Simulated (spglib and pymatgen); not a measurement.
# Pr(Sn2Rh)2 in Pnma

```cif
data_Pr4Rh8Sn16
_chemical_formula_sum 'Pr4 Sn16 Rh8'
_space_group_name_H-M_alt 'Pnma'
_space_group_IT_number 62
_space_group_name_Hall '-P 2ac 2n'
_cell_length_a 18.59835
_cell_length_b 4.50462
_cell_length_c 7.21889
_cell_angle_alpha 90.000
_cell_angle_beta 90.000
_cell_angle_gamma 90.000
loop_
_atom_site_label
_atom_site_type_symbol
_atom_site_symmetry_multiplicity
_atom_site_Wyckoff_symbol
_atom_site_fract_x
_atom_site_fract_y
_atom_site_fract_z
_atom_site_occupancy
Pr1 Pr 4 c 0.14163 0.75000 0.00081 1
Sn1 Sn 4 c 0.18146 0.25000 0.30374 1
Sn2 Sn 4 c 0.19593 0.25000 0.72185 1
Sn3 Sn 4 c 0.03125 0.25000 0.86781 1
Sn4 Sn 4 c 0.06669 0.75000 0.47682 1
Rh1 Rh 4 c 0.03414 0.25000 0.25284 1
Rh2 Rh 4 c 0.28773 0.25000 0.01600 1
```

How many optical modes are there at Γ, of which symmetry, and which show in IR and Raman spectra?

Point group mmm, 28 atoms in the primitive cell, 84 modes. Γ = 14Ag + 7B1g + 14B2g + 7B3g + 7Au + 14B1u + 7B2u + 14B3u. Acoustic: B1u + B2u + B3u. IR active: 13B1u + 6B2u + 13B3u. Raman active: 14Ag + 7B1g + 14B2g + 7B3g. Silent: 7Au. (Labels as in phonopy's character tables, standard setting.)

Structure: Materials Project mp-1194179, relaxed with DFT. By spglib and pymatgen, symprec 0.01 Å.
